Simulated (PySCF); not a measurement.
Gas-phase reaction: 3 H2 + 3 SnF2 ⇌ 2 SnHF3 + SnH4

Method: PySCF energies plus ideal-gas RRHO corrections (1 bar). † marks an energy on the PBE0/def2-TZVP geometry and frequencies; other levels use their own. All species are closed-shell singlets. Sn: scalar-relativistic def2 core potential, no spin-orbit coupling. SnHF3: computed as isolated molecules; such fragments, hydroxides, amides, oligomers or adducts are transient or little studied in the gas.

LDA/def2-TZVP† gives ΔH°(298 K) = 95 kJ.

Problem. What do PBE0/def2-TZVP, PBE/def2-SVP, PBE0/def2-SVP† give?

Solution. PBE0/def2-TZVP: 135 kJ; PBE/def2-SVP: 166 kJ; PBE0/def2-SVP†: 115 kJ. For scale, ΔH°(298 K) is 95 kJ at this level, 139 kJ at ωB97M-V/def2-TZVP†, and runs from 70 to 614 kJ over the 18 levels computed.
